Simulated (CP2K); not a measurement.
CP2K 2026.2, DFT, PBE, Gaussian and plane waves, DZVP-MOLOPT bases, GTH-PBE potentials: PbS (from the phase in space group 36, mp-1012435), 4 atoms. Basis and mesh were picked for this test and aren't claimed converged.

```yaml
cell: 4.12, 4.12, 7.56 Å; 90, 90, 120°
task: scf
basis: S=DZVP-MOLOPT-SR-GTH-q6 Pb=DZVP-MOLOPT-SR-GTH-q4
GLOBAL/RUN_TYPE: ENERGY_FORCE
GLOBAL/PRINT_LEVEL: LOW
QS/METHOD: GPW
QS/EPS_DEFAULT: 1e-12
MGRID/CUTOFF: 280 Ry
MGRID/REL_CUTOFF: 50 Ry
SCF/SCF_GUESS: ATOMIC
SCF/EPS_SCF: 1e-06
SCF/MAX_SCF: 150
SCF/DIAGONALIZATION/ALGORITHM: STANDARD
SCF/ADDED_MOS: 6
SCF/SMEAR/METHOD: FERMI_DIRAC
SCF/SMEAR/ELECTRONIC_TEMPERATURE: [K] 300
KPOINTS/SCHEME: MONKHORST-PACK 4 4 2
KPOINTS/GAMMA_CENTERED: T
GLOBAL/PREFERRED_DIAG_LIBRARY: ELPA (default)
MGRID/NGRIDS: 4 (default)
basis_functions: 52
```

Settings of this run: SCF/MIXING/METHOD = KERKER_MIXING, SCF/MIXING/ALPHA = 0.4, SCF/MIXING/NBUFFER = 8, SCF/MIXING/BETA = 0.5, SCF/MIXING/NSKIP = 0; 2 ranks.

```tsv
step	method	convergence	change of energy (Ha)
1	NoMix/Diag.	2.07542491	-2.76E+01
2	Kerker/Diag.	0.14280411	5.58E-01
3	Kerker/Diag.	0.02011917	-6.63E-01
4	Kerker/Diag.	0.00325300	-4.47E-02
5	Kerker/Diag.	0.00187113	2.66E-02
6	Kerker/Diag.	0.00117316	2.27E-02
7	Kerker/Diag.	0.00074575	1.48E-02
8	Kerker/Diag.	0.00047468	9.31E-03
9	Kerker/Diag.	0.00030204	5.82E-03
10	Kerker/Diag.	0.00019211	3.63E-03
11	Kerker/Diag.	0.00012219	2.26E-03
12	Kerker/Diag.	0.00007774	1.41E-03
13	Kerker/Diag.	0.00004947	8.79E-04
14	Kerker/Diag.	0.00003150	5.47E-04
15	Kerker/Diag.	0.00002006	3.40E-04
16	Kerker/Diag.	0.00001278	2.11E-04
17	Kerker/Diag.	0.00000815	1.31E-04
18	Kerker/Diag.	0.00000520	8.12E-05
19	Kerker/Diag.	0.00000331	5.02E-05
20	Kerker/Diag.	0.00000212	3.10E-05
21	Kerker/Diag.	0.00000135	1.91E-05
22	Kerker/Diag.	0.00000086	1.17E-05
```

It converged after 22 SCF steps.

Problem. The cycle is slow. Which setting should be changed?

Solution. One answer among several that fit: SCF/MIXING/METHOD = PULAY_MIXING (8 SCF steps) or SCF/MIXING/METHOD = BROYDEN_MIXING (10 SCF steps), all else kept. The first change moves the result by: energy under 0.001 meV/atom, forces (largest component) 0.0038 meV/Å. Counts are of single runs.
